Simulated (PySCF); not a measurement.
Gas-phase reaction: Si + 3 H + C2H5F + CH → (CH3)3SiF

Computed with PySCF and rigid-rotor harmonic-oscillator thermochemistry at 1 bar. † marks an energy on the PBE0/def2-TZVP geometry and frequencies; other levels use their own. 6-31G* has spherical d functions here. Open shells (unrestricted): Si (multiplicity 3, electronic degeneracy 9), H (multiplicity 2), CH (multiplicity 2, electronic degeneracy 4); the rest are closed-shell singlets. Spin-orbit splitting is ignored; it lowers the true energy and changes the entropy of Si, CH. B3LYP is the form with VWN-RPA correlation. The harmonic model lacks anharmonicity and excited electronic states, which grow with temperature; levels with a mode under 35 cm⁻¹ are left out. Internal rotation in C2H5F, (CH3)3SiF is treated as a harmonic vibration of one conformer, which makes the entropy rough. Warning, spin contamination: CH (B3LYP/def2-TZVP†, BLYP/def2-TZVP†, M06-2X/def2-TZVP†, PBE/def2-SVP, PBE0/def2-SVP†).

ΔH° and ΔS° at 298 K: B3LYP/6-31G* -1939 kJ, -607 J/K; B3LYP/def2-TZVP† -1950 kJ, -607 J/K; BLYP/def2-TZVP† -1911 kJ, -607 J/K; M06-2X/def2-TZVP† -1994 kJ, -607 J/K; PBE/def2-SVP -1954 kJ, -604 J/K; PBE0/def2-SVP† -1954 kJ, -607 J/K.

### Question
With the heat capacities included, give log10 K (1 bar) at 500, 1000, 1600, 2000, 2500 K from B3LYP/6-31G*, B3LYP/def2-TZVP†, BLYP/def2-TZVP†, M06-2X/def2-TZVP†, PBE/def2-SVP, PBE0/def2-SVP†.

### Answer
| T (K) | B3LYP/6-31G* | B3LYP/def2-TZVP† | BLYP/def2-TZVP† | M06-2X/def2-TZVP† | PBE/def2-SVP | PBE0/def2-SVP† |
|---|---|---|---|---|---|---|
| 500 | 170.7 | 171.9 | 167.8 | 176.5 | 172.3 | 172.2 |
| 1000 | 68.9 | 69.6 | 67.5 | 71.9 | 69.9 | 69.8 |
| 1600 | 30.8 | 31.2 | 30.0 | 32.7 | 31.5 | 31.3 |
| 2000 | 18.1 | 18.5 | 17.5 | 19.6 | 18.8 | 18.6 |
| 2500 | 8.0 | 8.3 | 7.5 | 9.3 | 8.6 | 8.4 |
